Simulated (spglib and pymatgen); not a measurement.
Total pair distribution g(r) of the ideal crystal, all pairs weighted alike, broadened by a Gaussian of σ = 0.08 Å:

```
r (Å) | g(r)
      1.7 |  0.00
      1.8 | # 0.10
      1.9 | ######### 0.97
      2.0 | ################### 1.91
      2.1 | ######## 0.82
      2.2 | ##### 0.55
      2.3 | ############## 1.44
      2.4 | ############# 1.34
      2.5 | ############### 1.49
      2.6 | ############## 1.45
      2.7 | ################ 1.63
      2.8 | ############################## 3.07
      2.9 | ######################## 2.46
      3.0 | ###### 0.61
      3.1 | ## 0.22
      3.2 | ####### 0.67
      3.3 | ##### 0.51
      3.4 | # 0.08
      3.5 |  0.00
      3.6 | # 0.05
      3.7 | ###### 0.66
      3.8 | ################### 1.92
      3.9 | ################ 1.68
      4.0 | ####### 0.74
      4.1 | ## 0.21
      4.2 | ###### 0.62
      4.3 | ################ 1.68
      4.4 | ############## 1.44
      4.5 | ############ 1.20
      4.6 | ############# 1.31
      4.7 | ################## 1.83
      4.8 | ############# 1.33
      4.9 | ###### 0.65
      5.0 | ####### 0.70
      5.1 | ####### 0.75
      5.2 | ##### 0.52
      5.3 | ########### 1.08
      5.4 | ####################### 2.37
      5.5 | ############## 1.40
      5.6 | ##### 0.54
      5.7 | ##### 0.48
      5.8 | ####### 0.69
      5.9 | ###### 0.66
      6.0 | ### 0.28
```

**Question.** Pick the candidate that matches the pair distribution.
A) V3SiNi2, Fd-3m, origin choice 1 (No. 227), a = b = c = 10.6140 Å, α = β = γ = 90.00°
B) V3NiS6, R-3, hexagonal axes (No. 148), a = b = 5.6216 Å, c = 17.1902 Å, α = β = 90.00°, γ = 120.00°
C) V4Ni2N, Fd-3m, origin choice 1 (No. 227), a = b = c = 10.7855 Å, α = β = γ = 90.00°
D) Ta4Ni2N, Fd-3m, origin choice 1 (No. 227), a = b = c = 11.6174 Å, α = β = γ = 90.00°

**Answer.** C, V4Ni2N, Fd-3m, origin choice 1 (No. 227), a = b = c = 10.7855 Å, α = β = γ = 90.00°

Other candidates: Ta4Ni2N, DFT-relaxed, Materials Project mp-1192944; V3SiNi2, DFT-relaxed, Materials Project mp-504625; V3NiS6, DFT-relaxed, Materials Project mp-676058.

Structure: Materials Project mp-1193390, relaxed with DFT. Analysis: spglib and pymatgen, 0.01 Å.
